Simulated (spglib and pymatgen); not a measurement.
Space group Pnma (No. 62); a = 6.131 Å, b = 3.589 Å, c = 7.073 Å, α = 90.00°, β = 90.00°, γ = 90.00°

| atom | site | symmetry | x | y | z |
|---|---|---|---|---|---|
| Nb | 4c | .m. | 0.0206 | 0.2500 | 0.8331 |
| Ni | 4c | .m. | 0.1507 | 0.2500 | 0.4315 |
| P | 4c | .m. | 0.2851 | 0.2500 | 0.1203 |

Q: List all atoms of the conventional cell.

A: 12 atoms, in fractional coordinates:

```csv
atom,x,y,z
Nb,0.0206,0.2500,0.8331
Nb,0.4794,0.7500,0.3331
Nb,0.5206,0.2500,0.6669
Nb,0.9794,0.7500,0.1669
Ni,0.1507,0.2500,0.4315
Ni,0.3493,0.7500,0.9315
Ni,0.6507,0.2500,0.0685
Ni,0.8493,0.7500,0.5685
P,0.2149,0.7500,0.6203
P,0.2851,0.2500,0.1203
P,0.7149,0.7500,0.8797
P,0.7851,0.2500,0.3797
```

The structure is the DFT-relaxed one (GGA, GGA+U or r2SCAN) of Materials Project entry mp-20932. By spglib and pymatgen, symprec 0.01 Å.
